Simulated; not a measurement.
PbBr2, SMILES [Br][Pb][Br] (connectivity only; charge and spin as stated), neutral, multiplicity 1.

The structure is a stationary point at B3LYP-D3(BJ)/def2-SVP. The isomer is the one that the SMILES or the coordinates give; other isomers of the formula were not compared. The def2 effective core potentials stand for the cores of Pb; spin–orbit coupling is left out.

Two levels are set side by side: PBE/def2-SVPD and CAM-B3LYP/def2-SVPD. Energy differences of separate SCF runs at the same geometry; the states with an electron removed or added have multiplicity 2 and 2. Differences are taken from unrounded values.

```
quantity                           CAM-B3LYP
---------------------------------  ---------
vertical ionisation energy (eV)         9.97
vertical electron affinity (eV)         1.80
vertical singlet–triplet gap (eV)       3.07
```

Question: What does PBE give, and how far is it from CAM-B3LYP? (Estimate from the structure and the level; the computed values follow.)

Answer: 
| quantity | PBE | PBE minus CAM-B3LYP |
|---|---|---|
| vertical ionisation energy (eV) | 9.54 | -0.43 |
| vertical electron affinity (eV) | 1.54 | -0.26 |
| vertical singlet–triplet gap (eV) | 2.97 | -0.10 |
